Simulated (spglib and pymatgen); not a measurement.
## Er5(In2Pd)2 structure problem

Er5(In2Pd)2: orthorhombic, a = 8.0963 Å, b = 18.2108 Å, c = 3.6044 Å, α = 90.00°, β = 90.00°, γ = 90.00°.

Task: Give the spacings of the planes (2 3 -1) and (122) and the angle between them.

Result: d(2 3 -1) = 2.461 Å, d(122) = 1.727 Å, angle between normals 116.6°; both lie in the zone [8 -5 1].

Task: Compute d for (1 3 -1) and (122) and their interplanar angle.

Result: d(1 3 -1) = 2.894 Å, d(122) = 1.727 Å, angle between normals 127.1°; both lie in the zone [8 -3 -1].

Task: Give the spacings of the planes (-2 3 2) and (1 1 -1) and the angle between them.

Result: d(-2 3 2) = 1.589 Å, d(1 1 -1) = 3.240 Å, angle between normals 154.6°; both lie in the zone [-1 0 -1].

The structure is the DFT-relaxed one (GGA, GGA+U or r2SCAN) of Materials Project entry mp-1190725. Worked out with spglib and pymatgen to 0.01 Å.
